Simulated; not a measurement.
Planning a run of the program on SiC (F-43m). The input:

```yaml
crystal:
  lattice:
    - [0.0, 2.179, 2.179]
    - [2.179, 0.0, 2.179]
    - [2.179, 2.179, 0.0]
  atoms:
    - { symbol: Si, position: [0.0, 0.0, 0.0] }
    - { symbol: C, position: [0.25, 0.25, 0.25] }
kpoints:
  mp_grid: { grid: [8, 8, 8] }
hamiltonian:
  xc: pbe
scf:
  occupations: { method: fixed }
gw:
  n_empty_bands: 33
  ecut_chi: 150
  qp_bands: [v1, c1]
  qp_kpoints: []
  bse:
    transition_bands: [v3, c2]
    qp_source: scissors
    spin: both
    broadening: 0.15
    e_max: 12
    de: 0.1
    n_excitons: 12
    scissors: 1.075
```

```sh
dft run input.yaml --threads 2 --pin off --max-ram 92160MiB --backend cuda --events-out ev --progress --plain --runs-dir out --devices 1 --max-vram 13GiB  # rebuilt from the run's record
```

How long will it take on 1 × NVIDIA H100 80GB HBM3 (shared by 6 runs) with 2 threads of AMD EPYC 7R13 (Zen 3), shared host, and how much memory?

It took 19 s; on shared hardware allow 9.5 s to 38 s. Peak host memory was 1.1 GiB. The sizes that set the cost: 411 plane waves a state, 29 irreducible k points, 37 bands summed, 65 plane waves in the screening, 3162 rows in the electron-hole matrix and 6 SCF cycles.

The kernel grows as the square of the matrix size, and full diagonalisation as its cube.

[Paths, hosts, dates, memory and timing lines, banners, echoed tables and standing remarks are left out of the program output.]

[Logs are printed without paths, hosts, clocks, repeated set-up lines and the standing remarks that a program may print on its own settings, such as how far it seeks lower states.]

[Runs of the session that timed out or met a known fault of the program may be left out.]

[Cells called generated may have been cut or substituted from an entry of the Crystallography Open Database or the Materials Project.]

[Hosts, paths, dates, database ids (printed as entryN), source tags and the programs' standing remarks are cut or masked in the printed files.]
